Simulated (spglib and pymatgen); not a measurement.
BaYAgSe3: a form to analyse

Space group Cmcm (No. 63); a = 4.297 Å, b = 14.342 Å, c = 10.813 Å, α = β = γ = 90.00°

```csv
atom,site,symmetry,x,y,z
Ba,4c,m2m,0.0000,0.2487,0.2500
Y,4a,2/m..,0.0000,0.0000,0.0000
Ag,4c,m2m,0.0000,0.5304,0.2500
Se,8f,m..,0.0000,0.6355,0.0501
Se,4c,m2m,0.0000,0.0796,0.7500
```

**Question.** List the strongest reflections for Cu Kα1 radiation (λ = 1.54056 Å).

**Answer.** Simulated powder pattern, Cu Kα1, λ = 1.54056 Å (kinematic, ideal powder, no thermal factors, no anomalous dispersion; the 30 strongest lines at most, above 1 %, up to 2θ = 90°):

```json
[
 {"2θ (°)": "12.33", "I/Imax (%)": "16", "hkl": "(020)"},
 {"2θ (°)": "16.38", "I/Imax (%)": "12", "hkl": "(002)"},
 {"2θ (°)": "24.81", "I/Imax (%)": "5.5", "hkl": "(040)"},
 {"2θ (°)": "27.68", "I/Imax (%)": "15", "hkl": "(023)"},
 {"2θ (°)": "27.89", "I/Imax (%)": "11", "hkl": "(130)"},
 {"2θ (°)": "29.11", "I/Imax (%)": "100", "hkl": "(131)"},
 {"2θ (°)": "29.88", "I/Imax (%)": "24", "hkl": "(042)"},
 {"2θ (°)": "32.52", "I/Imax (%)": "70", "hkl": "(132)"},
 {"2θ (°)": "33.01", "I/Imax (%)": "23", "hkl": "(113)"},
 {"2θ (°)": "33.11", "I/Imax (%)": "42", "hkl": "(004)"},
 {"2θ (°)": "37.58", "I/Imax (%)": "22", "hkl": "(133)"},
 {"2θ (°)": "41.26", "I/Imax (%)": "20", "hkl": "(062)"},
 {"2θ (°)": "41.33", "I/Imax (%)": "31", "hkl": "(152)"},
 {"2θ (°)": "41.81", "I/Imax (%)": "10", "hkl": "(044)"},
 {"2θ (°)": "42.02", "I/Imax (%)": "33", "hkl": "(200)"},
 {"2θ (°)": "45.49", "I/Imax (%)": "7.5", "hkl": "(063)"},
 {"2θ (°)": "49.99", "I/Imax (%)": "9.4", "hkl": "(171)"},
 {"2θ (°)": "50.89", "I/Imax (%)": "5.6", "hkl": "(080)"},
 {"2θ (°)": "50.94", "I/Imax (%)": "30", "hkl": "(135)"},
 {"2θ (°)": "52.41", "I/Imax (%)": "9.5", "hkl": "(242)"},
 {"2θ (°)": "54.51", "I/Imax (%)": "20", "hkl": "(204)"},
 {"2θ (°)": "55.83", "I/Imax (%)": "11", "hkl": "(173)"},
 {"2θ (°)": "60.35", "I/Imax (%)": "13", "hkl": "(262)"},
 {"2θ (°)": "60.78", "I/Imax (%)": "6.6", "hkl": "(244)"},
 {"2θ (°)": "67.85", "I/Imax (%)": "7.8", "hkl": "(193)+(085)"},
 {"2θ (°)": "68.93", "I/Imax (%)": "8.2", "hkl": "(331)"},
 {"2θ (°)": "70.79", "I/Imax (%)": "7.0", "hkl": "(332)"},
 {"2θ (°)": "75.04", "I/Imax (%)": "5.6", "hkl": "(048)"},
 {"2θ (°)": "83.34", "I/Imax (%)": "7.2", "hkl": "(335)"},
 {"2θ (°)": "89.94", "I/Imax (%)": "7.4", "hkl": "(248)"}
]
```

Structure: Materials Project mp-6647, relaxed with DFT. Analysis: spglib and pymatgen, 0.01 Å.
